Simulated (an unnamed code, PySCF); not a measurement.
Bond stretch in Mg2, singlet.

Methods: RKS-B3LYP/6-31G* = restricted B3LYP/6-31G*, spherical d in PySCF; NEVPT2 = SC NEVPT2 on CASSCF(4,8)/cc-pVQZ, frozen core run with the unnamed code; RCCSD = unnamed code with CCSD on RHF/cc-pVQZ, frozen core; FCI = full CI/cc-pVQZ, frozen core in the unnamed code.

Energies relative to the lowest point of each curve near equilibrium, in eV:

```json
[
 {"R / Å": "2.70", "RKS-B3LYP/6-31G*": "0.482", "NEVPT2": "0.538", "RCCSD": "0.555"},
 {"R / Å": "2.89", "RKS-B3LYP/6-31G*": "0.255", "NEVPT2": "0.304", "RCCSD": "0.316"},
 {"R / Å": "3.40", "RKS-B3LYP/6-31G*": "0.029", "NEVPT2": "0.057", "RCCSD": "0.062"},
 {"R / Å": "3.49", "RKS-B3LYP/6-31G*": "0.017", "NEVPT2": "0.041", "RCCSD": "0.045"},
 {"R / Å": "3.71", "RKS-B3LYP/6-31G*": "0.003", "NEVPT2": "0.017", "RCCSD": "0.020"},
 {"R / Å": "4.85", "RKS-B3LYP/6-31G*": "0.012", "NEVPT2": "0.003", "RCCSD": "0.002"},
 {"R / Å": "5.84", "RKS-B3LYP/6-31G*": "0.017", "NEVPT2": "0.012", "RCCSD": "0.010"},
 {"R / Å": "6.38", "RKS-B3LYP/6-31G*": "0.017", "NEVPT2": "0.015", "RCCSD": "0.013"},
 {"R / Å": "7.19", "RKS-B3LYP/6-31G*": "0.017", "NEVPT2": "0.017", "RCCSD": "0.015"},
 {"R / Å": "7.96", "RKS-B3LYP/6-31G*": "0.016", "NEVPT2": "0.019", "RCCSD": "0.016"},
 {"R / Å": "9.80", "RKS-B3LYP/6-31G*": "0.016", "NEVPT2": "0.020", "RCCSD": "0.017"},
 {"R / Å": "10.90", "RKS-B3LYP/6-31G*": "0.016", "NEVPT2": "0.020", "RCCSD": "0.017"}
]
```

Problem. Estimate the FCI values at these points.

Solution. 2.70: 0.479; 2.89: 0.250; 3.40: 0.027; 3.49: 0.016; 3.71: 0.002; 4.85: 0.021; 5.84: 0.040; 6.38: 0.045; 7.19: 0.050; 7.96: 0.051; 9.80: 0.053; 10.90: 0.053 (eV).

At the minimum RCCSD lies far from FCI: another state is possible.
